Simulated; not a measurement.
A run for the program: R-B3LYP/def2-TZVPPD on CH4O (SMILES CO) with ghost functions. Files ending in .json are basis or fitting sets from the Basis Set Exchange.

Input for the program:
```yaml
crystal:
  periodic: [false, false, false]
  atoms:
    - {symbol: C, position_ang: [-0.58173787, 0.24636918, -0.50816241]}
    - {symbol: O, position_ang: [-0.49174612, -1.04741709, 0.07153543]}
    - {symbol: H, position_ang: [-0.55973876, 1.03851800, 0.24852788]}
    - {symbol: H, position_ang: [-1.53677625, 0.29443809, -1.02943758]}
    - {symbol: H, position_ang: [0.21909910, 0.42870512, -1.23286835]}
    - {symbol: H, position_ang: [0.32389587, -1.09707028, 0.58252401]}
basis:
  gaussian:
    orbitals: def2-TZVPPD.json
    ghost_atoms:
      - {symbol: As, position_ang: [0.04464394, -0.39560861, 3.29213654]}
      - {symbol: H, position_ang: [0.26953079, 0.01351123, 4.74353137]}
      - {symbol: H, position_ang: [-0.88727283, -1.53483459, 3.67663419]}
      - {symbol: H, position_ang: [-1.10690275, 0.58360185, 3.11570291]}
hamiltonian:
  xc: {name: B3LYP}
scf: {lower_state_search: off}
```

Program output:

```
WARN dft: RAYON_NUM_THREADS=1 ignored (pool sized by the plan → 1); use --threads N
Functional definition: B3LYP
these checks for a lower state are left out or cut short: stability, starts, cluster_reference, orbital_swaps, neighbouring_geometries, increment
integrals: 0.15 GiB planned
1149 factors; their error is unknown
mean field: 1.32 GiB planned
mean field evaluation 1: about -3145.0966 eV, gradient 5.3e1 eV
mean field evaluation 2: about -3137.3701 eV, gradient 8.3e1 eV
mean field evaluation 4: about -3150.5269 eV, gradient 3.8e0 eV
mean field evaluation 8: about -3150.5472 eV, gradient 3.5e-2 eV
mean field -3150.54722757 eV, -115.7804750956 hartree, gradient 6.1e-6 eV, S^2 0.000000; 0 other end points of the search recorded, 0 dependent functions left out
reference -3150.54745435 eV, -115.7804834296 hartree; 9, 9 occupied and 241, 241 virtual orbitals, 1149 factors
Total energy: -3150.54745435 eV, -115.7804834296 hartree
Checks for a lower state left out: stability, starts, cluster_reference, orbital_swaps, neighbouring_geometries, increment
```

The calculation finished and met its thresholds.

Cost: very roughly 2.7 core-seconds.
